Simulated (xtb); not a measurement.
tellurophene (C₄H₄Te), singlet, geometry from GFN2-xTB; GFN2-xTB run with xtb.

Input for xtb:
```
$ xtb mol.xyz --gfn 2 --grad --json

# file mol.xyz
9

C      0.51514840    -1.96389458    -0.63114858
C     -0.89984360    -1.82959129    -0.60289761
C     -1.40051607    -0.63668794    -0.22155622
Te     0.07551653     0.74466981     0.24224604
C      1.24591129    -0.88787232    -0.27439338
H      0.97480673    -2.89421104    -0.92779972
H     -1.53762454    -2.65574482    -0.87763785
H     -2.44786994    -0.40604627    -0.15809830
H      2.31962786    -0.85855104    -0.25328362
```

It wrote (shortened):

```
   ID    Z sym.   atoms
    1    6 C      1-3, 5
    2   52 Te     4
    3    1 H      6-9

           -------------------------------------------------
          |                Calculation Setup                |
           -------------------------------------------------

           -------------------------------------------------
          |                 G F N 2 - x T B                 |
           -------------------------------------------------

          ...................................................
          :                      SETUP                      :
          :.................................................:
          :  # basis functions                  30          :
          :  # atomic orbitals                  29          :
          :  # shells                           15          :
          :  # electrons                        26          :
          :  max. iterations                   250          :
          :  Hamiltonian                  GFN2-xTB          :
          :  restarted?                      false          :
          :  GBSA solvation                  false          :
          :  PC potential                    false          :
          :  electronic temp.          300.0000000     K    :
          :  accuracy                    1.0000000          :
          :  -> integral cutoff          0.2500000E+02      :
          :  -> integral neglect         0.1000000E-07      :
          :  -> SCF convergence          0.1000000E-05 Eh   :
          :  -> wf. convergence          0.1000000E-03 e    :
          :  Broyden damping             0.4000000          :
          :  net charge                          0          :
          :  unpaired electrons                  0          :
          ...................................................

 iter      E             dE          RMSdq      gap      omega  full diag
   1    -13.7601292 -0.137601E+02  0.549E+00    3.79       0.0  T
   2    -13.4314363  0.328693E+00  0.584E+00    2.64       1.0  T
   3    -13.7393244 -0.307888E+00  0.325E+00    3.73       1.0  T
   4    -13.8354189 -0.960945E-01  0.180E+00    3.66       1.0  T
   5    -13.8369508 -0.153196E-02  0.154E+00    3.56       1.0  T
   6    -13.8358499  0.110093E-02  0.918E-01    3.54       1.0  T
   7    -13.8371312 -0.128127E-02  0.440E-01    3.59       1.0  T
   8    -13.8371482 -0.169973E-04  0.922E-02    3.58       1.0  T
   9    -13.8371457  0.245939E-05  0.261E-02    3.58       1.3  T
  10    -13.8371486 -0.286771E-05  0.164E-02    3.59       2.0  T
  11    -13.8371489 -0.334971E-06  0.311E-03    3.59      10.7  T
  12    -13.8371489 -0.155817E-08  0.361E-04    3.59      92.3  T
  13    -13.8371489 -0.158753E-10  0.136E-04    3.59     245.3  T

   *** convergence criteria satisfied after 13 iterations ***

         :::::::::::::::::::::::::::::::::::::::::::::::::::::
         ::                     SUMMARY                     ::
         :::::::::::::::::::::::::::::::::::::::::::::::::::::
         :: total energy             -13.630049644475 Eh    ::
         :: gradient norm              0.000039477365 Eh/a0 ::
         :: HOMO-LUMO gap              3.587024436369 eV    ::
         ::.................................................::
         :: SCC energy               -13.837146550160 Eh    ::
         :: -> isotropic ES            0.002709440352 Eh    ::
         :: -> anisotropic ES          0.002309201743 Eh    ::
         :: -> anisotropic XC          0.007010216181 Eh    ::
         :: -> dispersion             -0.007035991935 Eh    ::
         :: repulsion energy           0.207096905684 Eh    ::
         :: add. restraining           0.000000000000 Eh    ::
         :: total charge              -0.000000000000 e     ::
         :::::::::::::::::::::::::::::::::::::::::::::::::::::

           -------------------------------------------------
          |                Property Printout                |
[...]
        11        2.0000           -0.4205368             -11.4434
        12        2.0000           -0.3833881             -10.4325
        13        2.0000           -0.3723027             -10.1309 (HOMO)
        14                         -0.2404820              -6.5438 (LUMO)
        15                         -0.2129774              -5.7954
        16                         -0.1527829              -4.1574
        17                         -0.1158011              -3.1511
        18                          0.0336459               0.9156
        19                          0.0574630               1.5636
        20                          0.0614002               1.6708
        21                          0.1444992               3.9320
        22                          0.1534446               4.1754
        23                          0.2231102               6.0711
        24                          0.2463574               6.7037
       ...                                ...                  ...
        29                          0.6628258              18.0364
      -------------------------------------------------------------
                  HL-Gap            0.1318207 Eh            3.5870 eV
             Fermi-level           -0.3063924 Eh           -8.3374 eV

     #   Z          covCN         q      C6AA      α(0)
     1   6 C        3.065    -0.041    28.959     8.824
     2   6 C        3.065    -0.041    28.959     8.824
     3   6 C        2.838    -0.066    29.635     8.921
     4  52 Te       2.119     0.084   414.756    37.640
     5   6 C        2.838    -0.066    29.635     8.921
     6   1 H        0.926     0.032     2.559     2.502
     7   1 H        0.926     0.032     2.559     2.502
     8   1 H        0.926     0.033     2.539     2.492
     9   1 H        0.926     0.033     2.539     2.492

 Mol. C6AA /au·bohr⁶  :       2332.445715
 Mol. C8AA /au·bohr⁸  :     117716.047868
 Mol. α(0) /au        :         83.117582

Wiberg/Mayer (AO) data.
largest (>0.10) Wiberg bond orders for each atom

 ---------------------------------------------------------------------------
     #   Z sym  total        # sym  WBO       # sym  WBO       # sym  WBO
 ---------------------------------------------------------------------------
     1   6 C    3.990 --     5 C    1.705     2 C    1.228     6 H    0.960
     2   6 C    3.990 --     3 C    1.705     1 C    1.228     7 H    0.960
     3   6 C    3.972 --     2 C    1.705     4 Te   1.147     8 H    0.973
                             5 C    0.125
     4  52 Te   2.512 --     3 C    1.147     5 C    1.147
     5   6 C    3.972 --     1 C    1.705     4 Te   1.147     9 H    0.973
                             3 C    0.125
     6   1 H    0.999 --     1 C    0.960
     7   1 H    0.999 --     2 C    0.960
     8   1 H    0.999 --     3 C    0.973
     9   1 H    0.999 --     5 C    0.973
 ---------------------------------------------------------------------------

Topologies differ in total number of bonds
Writing topology from bond orders to xtbtopo.mol

molecular dipole:
                 x           y           z       tot (Debye)
 q only:        0.019       0.191       0.062
   full:        0.005       0.054       0.018       0.146
molecular quadrupole (traceless):
                xx          xy          yy          xz          yz          zz
 q only:        0.366      -0.002       0.279       0.012       0.334      -0.645
  q+dip:        2.076      -0.086       0.888       0.032       1.394      -2.964
   full:        2.193      -0.109       0.773       0.025       1.353      -2.966

           -------------------------------------------------
          | TOTAL ENERGY              -13.630049644475 Eh   |
          | GRADIENT NORM               0.000039477365 Eh/α |
          | HOMO-LUMO GAP               3.587024436369 eV   |
           -------------------------------------------------

normal termination of xtb
```
